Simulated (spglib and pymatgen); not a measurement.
Simulated powder pattern, Cu Kα1, λ = 1.54056 Å (kinematic, ideal powder, no thermal factors, no anomalous dispersion; the 14 strongest lines at most, above 1 %, up to 2θ = 90°):

```json
[
 {"2θ (°)": "13.09", "I/Imax (%)": "100"},
 {"2θ (°)": "13.89", "I/Imax (%)": "57"},
 {"2θ (°)": "15.10", "I/Imax (%)": "32"},
 {"2θ (°)": "20.57", "I/Imax (%)": "26"},
 {"2θ (°)": "23.72", "I/Imax (%)": "41"},
 {"2θ (°)": "24.41", "I/Imax (%)": "59"},
 {"2θ (°)": "24.86", "I/Imax (%)": "37"},
 {"2θ (°)": "31.29", "I/Imax (%)": "35"},
 {"2θ (°)": "33.63", "I/Imax (%)": "51"},
 {"2θ (°)": "34.95", "I/Imax (%)": "44"},
 {"2θ (°)": "38.12", "I/Imax (%)": "46"},
 {"2θ (°)": "41.72", "I/Imax (%)": "31"},
 {"2θ (°)": "42.68", "I/Imax (%)": "38"},
 {"2θ (°)": "45.66", "I/Imax (%)": "25"}
]
```

Task: Which structure gives this pattern?
A. KGeCl3, Cm (No. 8), a = 7.6305 Å, b = 7.5186 Å, c = 5.3351 Å, α = γ = 90.00°, β = 91.29°
B. K3BrCl2, P-3m1 (No. 164), a = b = 4.5216 Å, c = 11.0913 Å, α = β = 90.00°, γ = 120.00°
C. K2SmCl5, Pnma (No. 62), a = 12.7394 Å, b = 8.6531 Å, c = 7.9681 Å, α = β = γ = 90.00°
D. Na2SmCl5, Pnma (No. 62), a = 12.0098 Å, b = 8.3018 Å, c = 7.6842 Å, α = β = γ = 90.00°

Result: C, K2SmCl5, Pnma (No. 62), a = 12.7394 Å, b = 8.6531 Å, c = 7.9681 Å, α = β = γ = 90.00°

Other candidates: KGeCl3, DFT-relaxed, Materials Project mp-998231; K3BrCl2, DFT-relaxed, Materials Project mp-1223790; Na2SmCl5, DFT-relaxed, Materials Project mp-1210374.

Structure: Materials Project mp-1211774, relaxed with DFT. Analysis: spglib and pymatgen, 0.01 Å.
